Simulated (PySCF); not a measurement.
Gas-phase reaction: GeH2 + 2 C3H7 (n-propyl) ⇌ CH3GeH3 + 5 CH2

Energies from PySCF, thermal terms from the rigid-rotor harmonic-oscillator model, ideal gas at 1 bar. † marks an energy on the PBE0/def2-TZVP geometry and frequencies; other levels use their own. Open shells (unrestricted): C3H7 (n-propyl) (multiplicity 2), CH2 (multiplicity 3); the rest are closed-shell singlets. B3LYP is the form with VWN-RPA correlation. Ge: all electrons, no relativistic terms. GeH2: computed as isolated molecules; such fragments, hydroxides, amides, oligomers or adducts are transient or little studied in the gas.

PBE/def2-SVP gives ΔH°(298 K) = 1600 kJ.

### Question
What do BLYP/def2-TZVP†, B3LYP/def2-TZVP†, M06-2X/def2-TZVP† give?

### Answer
BLYP/def2-TZVP†: 1522 kJ; B3LYP/def2-TZVP†: 1519 kJ; M06-2X/def2-TZVP†: 1502 kJ. For scale, ΔH°(298 K) is 1600 kJ at this level, 1556 kJ at ωB97M-V/def2-TZVP†, and runs from 969 to 2334 kJ over the 19 levels computed († marks an energy on the PBE0/def2-TZVP geometry).
